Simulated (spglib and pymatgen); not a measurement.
```yaml
crystal:
  lattice:
    - [1.60803, 0.92840, 2.44929]
    - [-1.60803, 0.92840, 2.44929]
    - [0.00000, -1.85679, 2.44929]
  atoms:
    - { symbol: Cd, position: [0.00000, 0.00000, 0.00000] }
```

**Question.** Compute the reciprocal basis b1, b2, b3 (a_i·b_j = 2π δ_ij).

**Answer.** rows in 1/Å:
```
 1.9537   1.1280   0.8551
-1.9537   1.1280   0.8551
 0.0000  -2.2559   0.8551
```

Zone volume 11.31 Å⁻³.

**Question.** How many irreducible k-points remain of a Γ-centred 13×13×13 mesh, with time reversal?

**Answer.** 231 of 2197.

Coordinates from mp-1183542 of the Materials Project (computed, not measured). Worked out with spglib and pymatgen to 0.01 Å.
